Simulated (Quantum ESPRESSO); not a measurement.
# Several settings converged on K (Im-3m, 1 atom in the cell)

```yaml
crystal:
  lattice:
    - [2.65320, 2.65320, 2.65320]
    - [-2.65320, 2.65320, 2.65320]
    - [-2.65320, -2.65320, 2.65320]
  atoms:
    - { symbol: K, position: [0.00000, 0.00000, 0.00000] }
```

Base method: PBE, PseudoDojo standard norm-conserving (PBE) pseudopotentials (plane waves; Quantum ESPRESSO).

Base settings: ecutwfc = 75 Ry; occupations = smearing; smearing = fd; degauss = 0.0073499 Ry; potentials = {K: K.upf}; K_POINTS = automatic 9 9 9 0 0 0; conv_thr = 1e-08 Ry; mixing_beta = 0.4.

**The width of Gaussian smearing**

In this ladder: smearing = gauss; K_POINTS = automatic 15 15 15 0 0 0.

Narrow widths need finer meshes than wide ones, so the last steps can hold mesh noise.

```tsv
degauss	free energy less the last step's (meV/atom)	energy extrapolated to zero width less the last step's (meV/atom)
0.073499 Ry	-195.18	-2.45
0.036749 Ry	-49.22	-0.93
0.02205 Ry	-17.86	-0.77
0.0147 Ry	-7.98	-0.60
0.0073499 Ry	-1.76	-0.13
0.0036749 Ry	0.00	0.00
```

Widest degauss that holds the energy extrapolated to zero width within 0.5 meV/atom of the last step, with all finer ones: 0.0073499 Ry; the step before is off by 0.60 meV/atom.

Widest degauss that holds the free energy within 5 meV/atom of the last step, with all finer ones: 0.0073499 Ry; the step before is off by 8.0 meV/atom.

The extrapolation to zero width removes most of the smearing's effect on the energy.

**The width of cold smearing**

In this ladder: smearing = cold; K_POINTS = automatic 15 15 15 0 0 0.

Narrow widths need finer meshes than wide ones, so the last steps can hold mesh noise.

```csv
degauss,free energy less the last step's (meV/atom)
0.073499 Ry,-36.40
0.036749 Ry,-5.27
0.02205 Ry,-1.86
0.0147 Ry,-1.19
0.0073499 Ry,-0.33
0.0036749 Ry,0.00
```

Widest degauss that holds the free energy within 1 meV/atom of the last step, with all finer ones: 0.0073499 Ry; the step before is off by 1.2 meV/atom.

On the base run: the starting cell has typed, rounded lattice constants, without a prior relaxation at this level. Its lattice was rescaled by up to half a per cent.
